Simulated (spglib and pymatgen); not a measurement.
This cell was written in a non-standard basis with a shifted origin.

```xyz
20
Lattice="7.5861 -4.1510 -4.9917 -7.0024 -5.8971 -3.9860 0.8250 1.9186 -2.0937" Properties=species:S:1:pos:R:3 pbc="T T T"
B      2.4014    -0.3726    -2.7542
B      1.1642    -6.3814    -8.7479
B      2.5459    -2.8597    -4.9763
B     -3.2194    -2.7479    -2.9686
Ir     2.3530    -7.5995    -7.3073
Ir    -0.0141    -6.1601    -6.9210
Ir     4.3638    -2.6690    -6.1738
Ir     0.7914    -4.1436    -4.7557
Ir     2.0611    -2.5754    -2.8184
Ir     5.4211    -4.9866    -7.8809
Ir    -2.0411    -2.9692    -4.7956
Ir     0.1098    -8.2937    -8.8273
Ir     0.5834    -0.5632    -1.5567
Ir    -2.8466    -4.9857    -6.9609
Mg    -4.7178    -4.2598    -4.9445
Mg    -2.2488    -7.8817    -7.2906
Mg     2.6626    -4.8695    -6.7721
Mg     0.1936    -1.2476    -4.4259
Ti     5.8542    -4.6509    -5.3142
Ti    -1.4401    -5.5240    -4.8114
```

Problem. Find the space group, the conventional cell and the occupied Wyckoff positions.

Solution. Tetragonal, point group 4/mmm, Pearson symbol tP20; the primitive cell holds 20 atoms. Sites, in one of the equivalent choices of origin:

Space group P4/mbm (No. 127); a = b = 9.537 Å, c = 2.957 Å, α = β = γ = 90.00°

```csv
atom,site,symmetry,x,y,z
Mg,4g,m.2m,0.3238,0.1762,0.0000
Ti,2a,4/m..,0.0000,0.0000,0.0000
B,4g,m.2m,0.1238,0.3762,0.0000
Ir,2c,m.mm,0.0000,0.5000,0.5000
Ir,8j,m..,0.0720,0.2157,0.5000
```

The structure is the DFT-relaxed one (GGA, GGA+U or r2SCAN) of Materials Project entry mp-1188988. (spglib and pymatgen; tolerance 0.01 Å.)
